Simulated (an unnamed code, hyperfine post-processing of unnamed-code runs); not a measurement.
# Reading the 7Li spectrum of Li2MnOF3

Calculated values: DFT, PBEsol+U, plane-wave PAW, default files (PAW set soft_2), collinear spin, scalar-relativistic (unnamed code), contact and point-dipole shifts scaled to 320 K with Θ = 0 K (a pure Curie law); spin-only moments, above the ordering temperature.

```xyz
14
Lattice="4.9235 -2.9131 0.0000 4.9235 2.9131 0.0000 -0.0694 0.0000 5.2741" Properties=species:S:1:pos:R:3 pbc="T T T"
Mn    4.9235    0.7509    0.0000
Mn    4.8888   -0.6536    2.6371
F     3.5532   -0.6522    4.4213
F     6.2244   -0.6522    0.8529
F     8.3940   -0.8407    4.5704
F     1.3836   -0.8407    0.7037
F     3.6552   -2.0482    1.9650
F     6.1224   -2.0482    3.3091
O     3.9922    0.6410    1.6232
O     5.7853    0.6410    3.6509
Li    1.9468    0.7876    5.1139
Li    7.8308    0.7876    0.1602
Li    1.6148   -0.8491    2.5851
Li    8.1628   -0.8491    2.6891
```

7Li MAS at 2.35 T (38.9 MHz), 30 kHz, 320 K; contact and dipolar shift alone, no orbital or quadrupolar part; lines under 1.5 % of the strongest are left out. Lines of the NMR spectrum (strongest = 100):

```
position (ppm)  intensity
       -1218.4        1.8
        -447.0         24
        -377.2         15
         324.4         83
         394.3        100
        1095.9         15
        1165.7         10
        1867.3        6.0
        1937.1        3.3
```

**Question.** Which lines are isotropic ones rather than spinning sidebands, and which Li atoms give them?

Sidebands are spaced by 771 ppm (the spinning rate over the resonance of 38.9 MHz). An isotropic line need not be the tallest: it is the area-weighted centre of its own family of sidebands, and the one that stays put when the rate is changed. Isotropic shifts: 324 ppm for atom 11 and the 1 atom equivalent to it (6 Mn through links of 84 to 90° (2), 122 to 130° (4) and 132° (1)), reduced anisotropy 1336 ppm; 394 ppm for atom 13 and the 1 atom equivalent to it (5 Mn through links of 95° (1), 113 to 115° (2) and 129° (2)), reduced anisotropy 1028 ppm. The families' total areas stand as 1:1; where areas are equal the match rests on the calculation.

Measured cost of this study's runs, whether or not they are used above (unnamed code, Li2MnOF3, 14 atoms), all on 4 threads of Arm Neoverse V2, shared host:

| run | level | k-mesh | cutoff | runs | wall time |
| --- | --- | --- | --- | --- | --- |
| relaxation of atoms and fields at the nuclei | PBEsol+U, spin-polarised | 4×4×4 | 420 eV | 1 | 55 s |
| SCF and fields at the nuclei | PBEsol+U, spin-polarised | 5×5×5 | 420 eV | 4 | 33 to 42 s each |
| SCF and fields at the nuclei | r2SCAN+U, spin-polarised | 5×5×5 | 500 eV | 1 | 58 s |
| SCF and fields at the nuclei | HSE06, spin-polarised | 3×3×3 | 420 eV | 1 | 73 s |
| SCF and fields at the nuclei (altered settings) | revPBE+U, spin-polarised | 6×6×6 | 420 eV | 1 | 62 s |
| SCF and fields at the nuclei (altered settings) | PBEsol+U, spin-polarised | 5×5×5 | 420 eV | 1 | 33 s |

[Logs are printed without paths, hosts, clocks, repeated set-up lines and the standing remarks that a program may print on its own settings, such as how far it seeks lower states.]

[Hosts, paths, dates, database ids (printed as entryN), source tags and the programs' standing remarks are cut or masked in the printed files.]
